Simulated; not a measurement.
# KTaSe3 (model cell, started as cubic perovskite with Ta in the octahedra): a soft mode frozen in, part 2 of 2

Wanted: the energy along a soft mode of KTaSe3 (model cell, started as cubic perovskite with Ta in the octahedra) and the structure at the end.

DFT LDA, scalar-relativistic, plane waves, PAW.

So far, highest frequency on the path or at a solved wavevector (cm⁻¹): step 2 (the dispersion) 304. Also lowest frequency on the path (cm⁻¹): step 2 -50.9.

The structure was built from a prototype and need not be the compound's stable phase.

**5. Energy along the mode, all amplitudes (two of the runs are shown above)**

An imaginary frequency means negative curvature, so the energy should fall and then rise again as anharmonic terms take over.

Numbers from this step:

| Quantity | Value |
| --- | --- |
| depth at the lowest point sampled | 14.89 meV/atom |
| largest atomic shift at that point | 0.45 Å |

Energy from the parent against largest atomic shift:

| largest atomic shift (Å) | energy from the parent (meV/atom) |
| --- | --- |
| 0.000 | 0 |
| 0.040 | -0.143 |
| 0.080 | -0.575 |
| 0.140 | -1.77 |
| 0.220 | -4.32 |
| 0.320 | -8.91 |
| 0.450 | -14.9 |
| 0.600 | -10.1 |

Displacement at unit largest shift by atom:

| atom | x (Å) | y (Å) | z (Å) | size |
| --- | --- | --- | --- | --- |
| K1 | 0.000 | 0.000 | 0.000 | 0.000 |
| K2 | 0.000 | 0.000 | 0.000 | 0.000 |
| Ta3 | 0.000 | 0.000 | 0.000 | 0.000 |
| Ta4 | 0.000 | 0.000 | 0.000 | 0.000 |
| Se5 | 0.707 | -0.707 | 0.000 | 1.000 |
| Se6 | -0.707 | 0.707 | 0.000 | 1.000 |
| Se7 | 0.000 | 0.000 | -0.707 | 0.707 |
| Se8 | 0.000 | 0.000 | 0.707 | 0.707 |
| Se9 | 0.000 | 0.000 | -0.707 | 0.707 |
| Se10 | 0.000 | 0.000 | 0.707 | 0.707 |

The lowest of the steps tried is at 0.45 Å, 14.9 meV/atom below the parent; the bottom of the well need not coincide with a step.

**6. Relaxing from the distorted cell**

Starting from the lowest point found, all atoms and the cell are let go, so that strain and other modes of the same symmetry can join in.

input.yaml

```yaml
crystal:
  lattice:
    - [4.9979636076, 4.9979636076, 0.0]
    - [4.9979636076, 0.0, 4.9979636076]
    - [4.9979636076, 0.0, -4.9979636076]
  atoms:
    - { symbol: K, position: [0.0, 0.0, 1.0] }
    - { symbol: K, position: [0.0, 0.5, 0.5] }
    - { symbol: Ta, position: [0.5, 0.25, 0.75] }
    - { symbol: Ta, position: [0.5, 0.75, 0.25] }
    - { symbol: Se, position: [0.4363344601, 0.5636655399, 0.5636655399] }
    - { symbol: Se, position: [0.5636655399, -0.0636655399, -0.0636655399] }
    - { symbol: Se, position: [0.0, 0.46816723, 0.03183277] }
    - { symbol: Se, position: [0.0, 0.03183277, 0.46816723] }
    - { symbol: Se, position: [0.5, 0.46816723, 0.03183277] }
    - { symbol: Se, position: [0.5, 0.03183277, 0.46816723] }
kpoints:
  mp_grid: { grid: [6, 6, 6] }
hamiltonian:
  xc: lda
scf:
  occupations: { method: methfessel_paxton, width: 0.15 }
output:
  forces: true
  stress: true
  eigenvalues: true
relax:
  adjacent_minimum: "off"
  f_tol: 0.002
  max_steps: 120
  cell: { stress_tol: 0.03 }
```

The run is started by

```bash
$ dft run input.yaml --threads 8 --pin off --max-ram 14336MiB --backend cpu --events-out ev --progress --plain --runs-dir out
```

Numbers of over 12 decimals in the logs are rounded to 6 here.

Output:

```text
[...]
Crystal: 10 atoms, lattice volume = 249.695 Å³
Basis set: ecut = 420 eV, 4909 PW (Γ)
Bands: 84, of which v1, the nominal top of the filled ones, is band 70 counted from 1 (69 counted from 0)
Symmetry: 8 space group operations
[...]
k-points: 46 of 216
[...]
SCF iter   1: F=—  HF=-54665.232623 eV  |F-HF|=—  |Δ(HF+E_count)|=         —  Δρ=5.66e-3  dr2=8.64e-2  ethr=1.77e-3  ⟨swp⟩=6.1  Hψ=13696  notcnv=0  defer=2
[...]
SCF iter   7: F=-54665.218962 eV  HF=-54665.218962 eV  |F-HF|=2.47e-9  |Δ(HF+E_count)|=   1.27e-7  S|Δr|=    0.00e0  Δρ=3.04e-6  dr2=1.49e-8  ethr=7.14e-11  ⟨swp⟩=9.5  Hψ=17696  notcnv=0
SCF 1 converged in 7 iterations: F = -54665.218962 eV  dr2 = 1.49e-8
[...]
relax step   1: F+E_penalty+E_count = -54665.21896211 eV  Δ(F+E_penalty+E_count) = +0.000e0 eV  max|allowed force component| = 1.073e-1 eV/Å  Δτ_max = 0.0000 Å  P = -1.316 GPa  Ω = 249.695 Å³  (7 SCF iters, dr2 threshold 1.00e-7 eV, accepted)
Crystal: 10 atoms, lattice volume = 242.618 Å³
Basis set: ecut = 420 eV, 4753 PW (Γ)
[...]
SCF iter   6: F=-54665.276743 eV  HF=-54665.276743 eV  |F-HF|=1.20e-7  |Δ(HF+E_count)|=  5.82e-11  S|Δr|=    0.00e0  Δρ=1.15e-5  dr2=2.22e-7  ethr=7.14e-10  ⟨swp⟩=7.0  Hψ=17485  notcnv=0
SCF 2 converged in 6 iterations: F = -54665.276743 eV  dr2 = 2.22e-7
relax step   2: F+E_penalty+E_count = -54665.27674254 eV  Δ(F+E_penalty+E_count) = -5.778e-2 eV  max|allowed force component| = 1.235e-1 eV/Å  Δτ_max = 0.0382 Å  P = +0.558 GPa  Ω = 242.618 Å³  energy of the carried Pulay correction = +1.125e-3 eV  (6 SCF iters, dr2 threshold 1.00e-6 eV, accepted)
Crystal: 10 atoms, lattice volume = 242.158 Å³
Basis set: ecut = 420 eV, 4749 PW (Γ)
[...]
SCF iter   7: F=-54665.296021 eV  HF=-54665.296021 eV  |F-HF|=8.97e-8  |Δ(HF+E_count)|=   2.74e-7  S|Δr|=    0.00e0  Δρ=7.72e-6  dr2=1.56e-7  ethr=6.81e-10  ⟨swp⟩=6.2  Hψ=15883  notcnv=0
SCF 3 converged in 7 iterations: F = -54665.296021 eV  dr2 = 1.56e-7
relax step   3: F+E_penalty+E_count = -54665.29602105 eV  Δ(F+E_penalty+E_count) = -1.928e-2 eV  max|allowed force component| = 7.855e-2 eV/Å  Δτ_max = 0.0718 Å  P = +0.227 GPa  Ω = 242.158 Å³  energy of the carried Pulay correction = +1.199e-3 eV  (7 SCF iters, dr2 threshold 9.53e-7 eV, accepted)
[...]
relax step   4: F+E_penalty+E_count = -54665.29776078 eV  Δ(F+E_penalty+E_count) = -1.740e-3 eV  max|allowed force component| = 7.151e-2 eV/Å  Δτ_max = 0.0653 Å  P = -0.158 GPa  Ω = 242.347 Å³  energy of the carried Pulay correction = +1.169e-3 eV  (7 SCF iters, dr2 threshold 6.29e-7 eV, accepted)
[...]
relax step   5: F+E_penalty+E_count = -54665.30133726 eV  Δ(F+E_penalty+E_count) = -3.576e-3 eV  max|allowed force component| = 7.267e-3 eV/Å  Δτ_max = 0.0285 Å  P = +0.017 GPa  Ω = 242.319 Å³  energy of the carried Pulay correction = +1.173e-3 eV  (6 SCF iters, dr2 threshold 3.20e-7 eV, accepted)
[...]
relax step   6: F+E_penalty+E_count = -54665.30125720 eV  Δ(F+E_penalty+E_count) = +8.007e-5 eV  max|allowed force component| = 1.245e-2 eV/Å  Δτ_max = 0.0102 Å  P = -0.030 GPa  Ω = 242.533 Å³  energy of the carried Pulay correction = +1.139e-3 eV  (6 SCF iters, dr2 threshold 3.74e-9 eV, rejected (line search))
[...]
relax step   7: F+E_penalty+E_count = -54665.30139320 eV  Δ(F+E_penalty+E_count) = -5.593e-5 eV  max|allowed force component| = 1.955e-4 eV/Å  Δτ_max = 0.0039 Å  P = -0.001 GPa  Ω = 242.428 Å³  energy of the carried Pulay correction = +1.156e-3 eV  (8 SCF iters, accepted)
[...]
SCF iter   7: F=-54665.300301 eV  HF=-54665.300301 eV  |F-HF|=7.28e-12  |Δ(HF+E_count)|=  1.46e-11  S|Δr|=    0.00e0  Δρ=3.60e-8  dr2=5.43e-13  ethr=1.00e-12  ⟨swp⟩=4.7  Hψ=14214  notcnv=0
SCF 8 converged in 7 iterations: F = -54665.300301 eV  dr2 = 5.43e-13
relax step   8: F+E_penalty+E_count = -54665.30030083 eV  Δ(F+E_penalty+E_count) = +1.092e-3 eV  max|allowed force component| = 1.963e-4 eV/Å  Δτ_max = 0.0000 Å  P = -0.003 GPa  Ω = 242.428 Å³  stress off target by 5.03e-3 GPa  SCF on the basis re-selected at this cell (its energy is not comparable with the rows above)  (7 SCF iters)
basis re-selected at this cell: Δ(F+E_penalty+E_count) = +1.092e-3 eV, ΔP = -0.002 GPa vs the last step (what re-selecting the basis moved, of the pressure what is left beyond the Pulay correction that the steps carried, after the strain that the cell walked since its last selection, with what the two solves' SCF thresholds leave and, on support functions, any second-order correction that the steps lacked; it is no m [...]
SCF converged after 7 iterations
[...]
Free energy (F): -54665.300301 eV
[...]
Internal energy: -54665.303578 eV  (E = F + TS)
E sigma→0 (E₀):  -54665.301120 eV
Entropy (-TS):   0.003277 eV (0.328 meV/atom)
Fermi energy:    8.630843 eV
[...]
--- Forces (eV/Å), atoms counted from 1 ---
  atom   1  K      0.00014077    -0.00014077     0.00000000
  atom   2  K     -0.00014077     0.00014077    -0.00000000
  atom   3  Ta     0.00000000     0.00000000    -0.00000000
  atom   4  Ta     0.00000000     0.00000000    -0.00000000
  atom   5  Se    -0.00013350     0.00013350    -0.00000000
  atom   6  Se     0.00013350    -0.00013350     0.00000000
  atom   7  Se     0.00000000     0.00000000     0.00019634
  atom   8  Se     0.00000000     0.00000000    -0.00019634
  atom   9  Se     0.00000000     0.00000000     0.00019634
  atom  10  Se    -0.00000000     0.00000000    -0.00019634
  max |Σ_I F_I| component: 4.88e-19 eV/Å
--- Stress (GPa, compression-positive) ---
       -0.001869       0.000658      -0.000000
        0.000658      -0.001869       0.000000
       -0.000000       0.000000      -0.005030
  P = ⅓ Tr σ = -0.0029 GPa (-0.029 kbar)
--- Band table (eV; the first three rows and the last of 46) ---
  k-point 0: bands = [... 66 lower, 8.1462, 8.2045, 8.2529, 8.3495, 8.4873, 8.5571, 9.1304, 9.9481, ... 10 higher]
  k-point 1: bands = [... 66 lower, 8.0500, 8.0827, 8.4969, 8.5679, 8.6195, 8.8033, 9.0847, 10.2769, ... 10 higher]
  k-point 2: bands = [... 66 lower, 7.9957, 8.1681, 8.4134, 8.4587, 9.1620, 9.2969, 9.4660, 10.3453, ... 10 higher]
  k-point 45: bands = [... 66 lower, 7.1993, 7.5524, 7.5621, 8.2064, 9.2912, 9.9881, 10.0863, 10.2411, ... 10 higher]
--- Relaxed structure (7 steps of the walk, 6 accepted, 1 SCFs on fresh bases) ---
  F+E_penalty+E_count = -54665.30030083 eV   max|allowed force component| = 1.963e-4 eV/Å   (the final SCF, on the basis selected at the relaxed cell)
  cell:  # Å, volume = 242.4275 Å³
    - [4.906610, 4.906610, 0.0]
    - [4.976810, -0.070200, 4.894815]
    - [4.976810, -0.070200, -4.894815]
  atoms:
    - { symbol: K, position: [-0.00254695, 0.00254695, 1.002547] }
    - { symbol: K, position: [0.00254695, 0.497453, 0.497453] }
    - { symbol: Ta, position: [0.500000, 0.250000, 0.75] }
    - { symbol: Ta, position: [0.500000, 0.75, 0.250000] }
    - { symbol: Se, position: [0.423374, 0.576626, 0.576626] }
    - { symbol: Se, position: [0.576626, -0.076626, -0.076626] }
    - { symbol: Se, position: [0.0, 0.456692, 0.043308] }
    - { symbol: Se, position: [0.0, 0.043308, 0.456692] }
    - { symbol: Se, position: [0.5, 0.456692, 0.043308] }
    - { symbol: Se, position: [0.5, 0.043308, 0.456692] }
```

The job ended after 99 s (8 threads of Intel Xeon Platinum 8375C at 2.90GHz (Ice Lake), shared host; peak memory 1.6 GiB).

The steps of the relaxation:

| step | energy less that of the first step (eV) | largest force component (eV/Å) | pressure (GPa) | volume (Å³) |
| --- | --- | --- | --- | --- |
| 1 | 0.0000 | 0.1073 | -1.32 | 249.69 |
| 2 | -0.0578 | 0.1235 | 0.56 | 242.62 |
| 3 | -0.0771 | 0.0785 | 0.23 | 242.16 |
| 4 | -0.0788 | 0.0715 | -0.16 | 242.35 |
| 5 | -0.0824 | 0.0073 | 0.02 | 242.32 |
| 6 | -0.0823 | 0.0124 | -0.03 | 242.53 |
| 7 | -0.0824 | 0.0002 | 0.00 | 242.43 |
| 8* | -0.0813 | 0.0002 | 0.00 | 242.43 |

Relaxation steps marked * repeat the geometry before them on a plane-wave basis chosen anew for their cell, so energy and pressure can jump there. Relaxation step 6 was tried and not accepted.

Forces are held to the 8 operations that the run works with; a distortion that breaks them can't arise in this run.

| conventional cell, symmetrised | before | after | change |
| --- | --- | --- | --- |
| a (Å) | 7.068 | 6.939 | -1.8 % |
| b (Å) | 9.996 | 9.790 | -2.1 % |
| c (Å) | 7.068 | 7.138 | +1.0 % |
| volume (Å³/atom) | 24.97 | 24.24 | -2.9 % |

The atoms that moved most (Å, as changes of fractional coordinates times the final cell):

| atom | dx | dy | dz | length |
| --- | --- | --- | --- | --- |
| Se8 | 0.000 | 0.000 | 0.112 | 0.112 |
| Se7 | 0.000 | 0.000 | -0.112 | 0.112 |
| Se9 | 0.000 | 0.000 | -0.112 | 0.112 |
| Se10 | 0.000 | 0.000 | 0.112 | 0.112 |
| Se5 | 0.065 | -0.065 | 0.000 | 0.093 |
| Se6 | -0.065 | 0.065 | 0.000 | 0.093 |
| K1 | 0.013 | -0.013 | 0.000 | 0.018 |
| K2 | -0.013 | 0.013 | 0.000 | 0.018 |

This step gave:

- pressure: -0.002923 GPa
- volume per atom: 24.24 Å³

The distorted start has space group Imma; the relaxation ends in Imma.

**7. Modes of the new phase**

A relaxed structure may still be a saddle point, so its zone-centre modes are computed. No field response is asked, since the mesh shows no gap.

input.yaml

```yaml
crystal:
  lattice:
    - [4.9066097096, 4.9066097096, 0.0]
    - [4.9768097244, -0.0702000148, 4.8948146834]
    - [4.9768097244, -0.0702000148, -4.8948146834]
  atoms:
    - { symbol: K, position: [-0.0025469471, 0.0025469471, 1.0025469471] }
    - { symbol: K, position: [0.0025469471, 0.4974530529, 0.4974530529] }
    - { symbol: Ta, position: [0.5, 0.25, 0.75] }
    - { symbol: Ta, position: [0.5, 0.75, 0.25] }
    - { symbol: Se, position: [0.4233737309, 0.5766262691, 0.5766262691] }
    - { symbol: Se, position: [0.5766262691, -0.0766262691, -0.0766262691] }
    - { symbol: Se, position: [0.0, 0.4566915957, 0.0433084043] }
    - { symbol: Se, position: [0.0, 0.0433084043, 0.4566915957] }
    - { symbol: Se, position: [0.5, 0.4566915957, 0.0433084043] }
    - { symbol: Se, position: [0.5, 0.0433084043, 0.4566915957] }
kpoints:
  mp_grid: { grid: [6, 6, 6] }
hamiltonian:
  xc: lda
scf:
  occupations: { method: methfessel_paxton, width: 0.15 }
output:
  eigenvalues: true
phonons:
  method: dfpt
```

Output:

```text
[...]
Crystal: 10 atoms, lattice volume = 242.428 Å³
Basis set: ecut = 420 eV, 4749 PW (Γ), exchange–correlation on 96×96×96 points (8 copies of the dense FFT grid, shifted against one another)
Bands: 84, of which v1, the nominal top of the filled ones, is band 70 counted from 1 (69 counted from 0)
Symmetry: 8 space group operations
k-points: 112 of 216 (irreducible under 1 space group operation, time reversal used)
[...]
SCF iter   1: F=—  HF=-54665.311576 eV  |F-HF|=—  |Δ(HF+E_count)|=         —  Δρ=5.63e-3  dr2=7.78e-2  ethr=1.77e-3  ⟨swp⟩=6.3  Hψ=33684  notcnv=0  defer=19
[...]
SCF iter  13: F=-54665.300306 eV  HF=-54665.300306 eV  |F-HF|=1.46e-11  |Δ(HF+E_count)|=  2.18e-11  S|Δr|=    0.00e0  Δρ=2.87e-8  dr2=6.38e-12  ethr=1.00e-12  ⟨swp⟩=10.4  Hψ=48188  notcnv=0
SCF 1 converged in 13 iterations: F = -54665.300306 eV  dr2 = 6.38e-12
[...]
DFPT response loops at Γ: preconditioner auto → Kerker (q_TF=auto, 2.490 Å⁻¹) (partly filled bands, converged f_vac=0.028); β = 1.00, the filter's whole step (`scf.mixing.beta` (0.50) is not read by the response loops under this deck's `scf.mixing.preconditioner`; to damp them name `kerker` or `kerker_dos`, under which they read `scf.mixing.beta`, and type it under 1.00, their step now; both keys bind the ground state too); Broyden in place of MSR1
SCF converged after 13 iterations
[...]
Free energy (F): -54665.300306 eV
[...]
Internal energy: -54665.303583 eV  (E = F + TS)
E sigma→0 (E₀):  -54665.301125 eV
Entropy (-TS):   0.003277 eV (0.328 meV/atom)
Fermi energy:    8.630843 eV
[...]
--- Band table (eV; the first three rows and the last of 112) ---
  k-point 0: bands = [... 66 lower, 8.1462, 8.2045, 8.2529, 8.3495, 8.4873, 8.5571, 9.1304, 9.9481, ... 10 higher]
  k-point 1: bands = [... 66 lower, 8.0500, 8.0827, 8.4969, 8.5679, 8.6195, 8.8033, 9.0847, 10.2769, ... 10 higher]
  k-point 2: bands = [... 66 lower, 7.9957, 8.1681, 8.4134, 8.4587, 9.1620, 9.2969, 9.4660, 10.3453, ... 10 higher]
  k-point 111: bands = [... 66 lower, 7.0740, 8.1447, 8.1836, 8.2051, 8.2287, 9.8338, 10.0244, 10.5437, ... 10 higher]
--- Phonons (Γ-DFPT): 9 representative perturbations + reference, on 112 of 216 k-points (Σ response iterations 35) ---
  k mesh reduced under 1 symmetry operation, with k and −k counted as one. Each operation leaves every solved perturbation unchanged. A smaller set is not used because it would not reduce the number of displacements times k-points to solve
  ASR residual: 9.974e-5 → 0.000e0 eV/Å²; symmetrization residual: 1.805e-5 eV/Å²
  ASR residual per site (eV/Å²): 9.97e-5 9.97e-5 5.24e-5 5.24e-5 3.16e-5 3.16e-5 5.64e-5 5.64e-5 5.64e-5 5.64e-5
  Γ frequencies (cm⁻¹): -38.66 -28.00 0.00 0.00 0.00 12.57 34.35 51.98 63.58 76.30 79.57 82.50 83.50 94.78 96.20 102.63 108.01 111.33 129.54 143.89 145.63 147.89 156.06 167.20 170.40 184.62 186.96 208.17 216.25 288.20
  non-analytic LO–TO correction: not included (Born effective charges unavailable; polar crystals: no LO–TO splitting at Γ)
```

Run time: 9 min. Hardware: 8 threads; peak memory 6.6 GiB.

This step gave:

```
sum-rule residual before enforcement                    : 9.97e-5 eV/Å²
point group                                             : mmm
highest optical mode at the zone centre (no LO-TO term) : 288.2 cm⁻¹
lowest optical zone-centre mode                         : -38.66 cm⁻¹
```

Patterns of degenerate modes are one choice out of their space. The modes at Γ (shares of kinetic energy by element, %) (negative means imaginary):

| mode | frequency (cm⁻¹) | symmetry | K % | Ta % | Se % |
| --- | --- | --- | --- | --- | --- |
| 1 | -38.7 | B3u | 9 | 53 | 39 |
| 2 | -28.0 | B1u | 10 | 56 | 35 |
| 3 | 0.0 | acoustic | 9 | 40 | 52 |
| 4 | 0.0 | acoustic | 9 | 40 | 52 |
| 5 | 0.0 | acoustic | 9 | 40 | 52 |
| 6 | 12.6 | B2g | 3 | 0 | 97 |
| 7 | 34.4 | B2u | 12 | 54 | 34 |
| 8 | 52.0 | B1g | 0 | 0 | 100 |
| 9 | 63.6 | B3u | 5 | 5 | 90 |
| 10 | 76.3 | Au | 0 | 1 | 99 |
| 11 | 79.6 | B2g | 56 | 0 | 44 |
| 12 | 82.5 | B3g | 75 | 0 | 25 |
| 13 | 83.5 | Ag | 0 | 0 | 100 |
| 14 | 94.8 | Ag | 38 | 0 | 62 |
| 15 | 96.2 | B1u | 2 | 1 | 97 |
| 16 | 102.6 | B1g | 0 | 0 | 100 |
| 17 | 108.0 | B2u | 78 | 4 | 18 |
| 18 | 111.3 | B3u | 77 | 0 | 23 |
| 19 | 129.5 | B2g | 41 | 0 | 59 |
| 20 | 143.9 | B2u | 1 | 95 | 4 |
| 21 | 145.6 | Au | 0 | 99 | 1 |
| 22 | 147.9 | B3g | 25 | 0 | 75 |
| 23 | 156.1 | B1u | 55 | 37 | 8 |
| 24 | 167.2 | B1u | 22 | 61 | 17 |
| 25 | 170.4 | Ag | 61 | 0 | 39 |
| 26 | 184.6 | B3g | 0 | 0 | 100 |
| 27 | 187.0 | B3u | 1 | 3 | 96 |
| 28 | 208.2 | B2u | 0 | 8 | 92 |
| 29 | 216.2 | B1u | 2 | 6 | 92 |
| 30 | 288.2 | B3g | 0 | 0 | 100 |

Displacements in mode 1 (-38.7 cm⁻¹), the largest set to 1:
```
K1  -0.72 -0.72  0.00
K2  -0.72 -0.72  0.00
Ta3  0.83  0.83  0.00
Ta4  0.83  0.83  0.00
Se5 -0.28 -0.28  0.00
Se6 -0.28 -0.28  0.00
Se7 -1.00 -0.26  0.00
Se8 -1.00 -0.26  0.00
Se9 -0.26 -1.00  0.00
Se10-0.26 -1.00  0.00
```

Displacements in mode 19 (129.5 cm⁻¹), the largest set to 1:
```
K1   1.00  1.00  0.00
K2  -1.00 -1.00  0.00
Ta3  0.00  0.00  0.00
Ta4  0.00  0.00  0.00
Se5  0.49  0.49  0.00
Se6 -0.49 -0.49  0.00
Se7  0.00  0.00 -0.69
Se8  0.00  0.00  0.69
Se9  0.00  0.00  0.69
Se10 0.00  0.00 -0.69
```

Before it was imposed, the acoustic sum rule was missed by 1.0e-4 eV/Å². Small misses are needed for a sound result but don't prove that mesh and cutoff are converged. The lowest optical mode is imaginary, 38.7i cm⁻¹, so the energy falls along it.

**8. Summary of results**

| Property | Result |
| --- | --- |
| unstable mode of the parent | q = (-0.5, -0.5, -0.5), 51i cm⁻¹ |
| depth at the lowest point sampled | 14.9 meV/atom |
| largest atomic shift at that point | 0.45 Å |
| space group reached (within 0.01 Å) | Imma |
| energy gained over the parent (first relaxation, on the mesh of the frozen mode) | 23.0 meV/atom |
| volume per atom, phase reached | 24.2 Å³ |
| lowest optical zone-centre mode, phase reached | -38.7 cm⁻¹ |
| highest optical mode at the zone centre (no LO-TO term), phase reached | 288 cm⁻¹ |

What this shows: Along this mode the structure falls into Imma, 23.0 meV/atom below the parent. At the parent's cell the well is 14.89 meV/atom deep on the steps tried, with its lowest point at a shift of 0.45 Å. Relaxing atoms and cell changes the gain by +8.09 meV/atom against the lowest step (energies at zero smearing). The new phase still has an imaginary mode at the zone centre of its cell, so it is a saddle point on the way to a lower structure. Of the 5 patterns followed to their end from this parent, this one ends 14.7 meV/atom above the lowest, I4/mcm. Each path keeps the symmetry of its pattern, so a lower phase may lie along a pattern not tried. With no gap, or one that is small against the smearing, the frequencies hang on the k mesh and the smearing, most of all near Kohn anomalies. A semilocal functional can close a gap that the real compound would have, so the metallic treatment may be an artefact of the level. Spin-orbit coupling is left out, which can matter for the heavy elements here. The starting cell was built on a prototype and not taken from a measurement, so the phase need not exist.

[Logs are printed without paths, hosts, clocks, repeated set-up lines and the standing remarks that a program may print on its own settings, such as how far it seeks lower states.]

[Hosts, paths, dates, database ids (printed as entryN), source tags and the programs' standing remarks are cut or masked in the printed files.]
